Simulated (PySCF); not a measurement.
Gas-phase reaction: 6 SiHCl = c-Si₃H₆ + 3 SiCl₂

Computed with PySCF and rigid-rotor harmonic-oscillator thermochemistry at 1 bar. † marks an energy on the PBE0/def2-TZVP geometry and frequencies; other levels use their own. CCSD(T) freezes the core. 6-31G* has spherical d functions here. All species are closed-shell singlets. SiHCl, c-Si₃H₆: computed as isolated molecules; such fragments, hydroxides, amides, oligomers or adducts are transient or little studied in the gas. CCSD(T) isn't extrapolated to the basis-set limit.

CCSD(T)/def2-SVP† gives ΔH°(298 K) = -547 kJ.

### Question
What do HF/6-31G*, PBE/def2-SVP, CCSD(T)/def2-TZVPP† give?

### Answer
HF/6-31G*: -470 kJ; PBE/def2-SVP: -635 kJ; CCSD(T)/def2-TZVPP†: -570 kJ. For scale, ΔH°(298 K) is -547 kJ at this level, -571 kJ at ωB97M-V/def2-TZVP†, and runs from -712 to -281 kJ over the 20 levels computed.
